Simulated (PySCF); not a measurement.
Gas-phase reaction: SiF4 + 2 SiCl2 → 2 SiCl2F2 + Si

Computed with PySCF and rigid-rotor harmonic-oscillator thermochemistry at 1 bar. † marks an energy on the PBE0/def2-TZVP geometry and frequencies; other levels use their own. MP2 and CCSD(T) freeze the core. Open shells (unrestricted): Si (multiplicity 3); the rest are closed-shell singlets. Spin-orbit splitting is ignored; it lowers the true energy and changes the entropy of Si. B3LYP is the form with VWN-RPA correlation. MP2 isn't extrapolated to the basis-set limit. CCSD(T) isn't extrapolated to the basis-set limit.

| level | ΔH°(298 K), kJ |
|---|---|
| B3LYP/def2-TZVP† | (withheld) |
| CCSD(T)/def2-SVP† | 98 |
| HF/def2-TZVP† | (withheld) |
| MP2/def2-TZVPP† | 106 |
| PBE/def2-SVP | 149 |
| PBE/def2-TZVP† | 157 |
| ωB97X-V/def2-TZVP† | (withheld) |

Q: Fill in the missing entries.

A: 
- B3LYP/def2-TZVP†, ΔH°(298 K), kJ: 154
- HF/def2-TZVP†, ΔH°(298 K), kJ: 31
- ωB97X-V/def2-TZVP†, ΔH°(298 K), kJ: 119
